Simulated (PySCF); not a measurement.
SbH₂F, SMILES [F][SbH2].

The structure is a stationary point at PBE0-D3(BJ)/def2-TZVP. The def2 effective core potentials stand for the cores of Sb; spin–orbit coupling is left out.

All values below come from HF/def2-TZVPD (PySCF).

Gas-phase values at a fixed geometry.

```yaml
total_energy: -339.91304 hartree
point_group: Cs
highest_occupied_level: -10.40 eV
lowest_empty_level: 1.11 eV
orbital_gap: 11.51 eV
dipole_moment: 2.74 D
quadrupole, principal values (traceless, Buckingham form, about the centre of nuclear charge): -3.81, 0.67, 3.14 D·Å
mean_static_polarisability: 41.3 bohr³ (6.12 Å³)
polarisability_principal_values: 37.3, 43.3, 43.3 bohr³
```
